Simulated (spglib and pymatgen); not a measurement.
# LaSiRu structure problem

A powder of LaSiRu is tetragonal.

Simulated powder pattern, Co Kα, λ = 1.79026 Å (kinematic, ideal powder, no thermal factors, no anomalous dispersion; the 18 strongest lines at most, above 1 %, up to 2θ = 90°):

```
2θ (°)  I/Imax (%)
------  ----------
14.30           48
28.34           77
34.68          8.3
37.69           77
38.08           56
43.86           25
45.71          100
49.86           62
58.35           22
64.42           24
65.47           19
68.56           27
70.96          9.2
73.19           20
85.38           15
86.57           19
87.29           17
89.42           14
```

Q: Assign Miller indices and find the cell.

A: Centring P, a = b = 4.247 Å, c = 7.190 Å, α = β = γ = 90.00°. Lines: 14.30° (001), 28.34° (101), 34.68° (110), 37.69° (111), 38.08° (102), 43.86° (003), 45.71° (112), 49.86° (200), 58.35° (211), 64.42° (212), 65.47° (104), 68.56° (203), 70.96° (114), 73.19° (220), 85.38° (311), 86.57° (214), 87.29° (115), 89.42° (223). The structure behind the pattern has space group P4/nmm, origin choice 1 (No. 129); the lines alone need not fix it.

Structure: Materials Project mp-4579, relaxed with DFT. Worked out with spglib and pymatgen to 0.01 Å.
